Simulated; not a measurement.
## Quick settings and what they miss: TlF (Aem2, 4 atoms in the cell)

Self-consistent single point.

```yaml
crystal:
  lattice:
    - [6.45448, 0.00000, 0.00000]
    - [0.00000, 2.76741, 2.79742]
    - [0.00000, -2.76741, 2.79742]
  atoms:
    - { symbol: Tl, position: [0.25352, 0.47018, 0.97018] }
    - { symbol: Tl, position: [0.74648, 0.97018, 0.47018] }
    - { symbol: F, position: [0.64744, 0.44782, 0.94782] }
    - { symbol: F, position: [0.35256, 0.94782, 0.44782] }
```

Level of theory: PBEsol, default PAW files made with PBE (plane waves).

Base settings: basis.ecutwfc = 30.9 Ry; kpoints.mp_grid.grid = 4 7 7; hamiltonian.xc = pbesol; hamiltonian.pseudopotentials = {kind: paw} (the program's default PAW files); scf.occupations.method = fixed.

Tight run (finer mesh or higher cutoff; not a proven limit): basis.ecutwfc: 30.9 Ry → 43.4 Ry; kpoints.mp_grid.grid: 4 7 7 → 6 10 10; scf.convergence.dr2_threshold: default (1e-07 eV) → 1e-09 eV. It gave top of the valence band (on the code's own zero) 3.11 eV; gap on the k-point mesh 3.12 eV; pressure -3.87 GPa; largest force (vector length) 0.565 eV/Å.

Quick runs, as changes from the base:
- A: the base itself
- B: basis.ecutwfc: 30.9 Ry → 18.4 Ry; kpoints.mp_grid.grid: 4 7 7 → 3 3 3
- C: basis.ecutwfc: 30.9 Ry → 24.6 Ry; kpoints.mp_grid.grid: 4 7 7 → 2 2 2
- D: basis.ecutwfc: 30.9 Ry → 21.7 Ry; kpoints.mp_grid.grid: 4 7 7 → 4 4 4; scf.occupations.method: fixed → cold; scf.occupations.width: default → 0.02 Ry
- E: basis.ecutwfc: 30.9 Ry → 24.6 Ry; kpoints.mp_grid.grid: 4 7 7 → 6 6 6; scf.occupations.method: fixed → cold; scf.occupations.width: default → 0.0367 Ry; width narrowed by the program to 0.4150 eV
- F: basis.ecutwfc: 30.9 Ry → 15.4 Ry; kpoints.mp_grid.grid: 4 7 7 → 4 4 4; scf.occupations.method: fixed → gaussian; scf.occupations.width: default → 0.0367 Ry; scf.convergence.dr2_threshold: default (1e-07 eV) → 0.0001 eV
- G: kpoints.mp_grid.grid: 4 7 7 → 2 2 2; hamiltonian.xc: pbesol → b3lyp [B3LYP]
- H: kpoints.mp_grid.grid: 4 7 7 → 3 3 3; hamiltonian.xc: pbesol → hse06 [HSE06]

A dash: no comparable value (another energy zero, no clean gap, a pressure under a loose threshold, a run under 30 s, or a hybrid, whose work the count leaves out).

Gaps are read on each run's own mesh, which may miss the band edges.

† marks runs with another functional, U, potentials or spin treatment: their distance from the tight run is not a convergence error alone.

The count of work is k-points × plane waves × bands × iterations; it is no time. 

Pressures in the table are the program's without its Pulay estimate, at a fixed set of plane waves; the tight run's value above holds the estimate.

The starting cell comes from a database of computed structures (which also holds hypothetical and non-ambient phases and stackings), without a prior relaxation at this level. Its lattice was rescaled by a random factor within 2.5 % of one. Spin-orbit coupling is off. In the base run, with a pressure of about -4 GPa the cell is away from its equilibrium volume at this level.

| run | energy less tight (meV/atom) | pressure less tight (GPa) | largest miss in a force vector (eV/Å) | gap on the mesh less tight (eV) | count of work / tight |
|---|---|---|---|---|---|
| A | 3.3 | -0.27 | 0.001 | -0.080 | 0.18 |
| B | 1756.0 | -57.64 | 0.249 | 0.588 | 0.015 |
| C | 138.7 | -4.97 | 0.171 | 0.051 | 0.016 |
| D | 422.5 | -17.74 | 0.036 | 0.027 | 0.047 |
| E | 109.3 | -5.61 | 0.014 | 0.029 | 0.18 |
| F | 5849.7 | -148.42 | 0.318 | 0.156 | 0.025 |
| G† | – | 3.04 | 0.303 | 1.674 | – |
| H† | – | 1.45 | 0.070 | 1.666 | – |

Among the runs at the tight run's level, the energy misses run from 3.3 to 5849.7 meV/atom.

Keys are those of the program.
